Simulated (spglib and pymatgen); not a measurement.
An unreduced description of a crystal follows.

```
CELL_PARAMETERS angstrom
      8.46597     4.23298     4.23298
      8.46597     0.00000     0.00000
      4.23298     8.46597     4.23298
ATOMIC_POSITIONS crystal
  Co 0.21669 0.44337 0.05519
  F  0.10809 0.77482 0.60949
  F  0.66239 0.22052 0.60949
  F  0.21669 0.66622 0.05519
  F  0.21669 0.22052 0.05519
  F  0.77099 0.66622 0.50089
  F  0.32529 0.11192 0.50089
  Na 0.21669 0.94337 0.05519
  Rb 0.71669 0.19337 0.05519
  Rb 0.71669 0.69337 0.05519
```

### Question
Reduce this cell to its standard setting and name the space group.

### Answer
Cubic, point group m-3m, Pearson symbol cF40; the primitive cell holds 10 atoms. Sites, in one of the equivalent choices of origin:

Space group Fm-3m (No. 225); a = 8.466 Å, b = 8.466 Å, c = 8.466 Å, α = 90.00°, β = 90.00°, γ = 90.00°

```
atom  site  symmetry       x       y       z
----  ----  --------  ------  ------  ------
Rb      8c      -43m  0.2500  0.2500  0.2500
Na      4b      m-3m  0.5000  0.5000  0.5000
Co      4a      m-3m  0.0000  0.0000  0.0000
F      24e      4m.m  0.0000  0.0000  0.2228
```

The structure is the DFT-relaxed one (GGA, GGA+U or r2SCAN) of Materials Project entry mp-559563. Analysis: spglib and pymatgen, 0.01 Å.
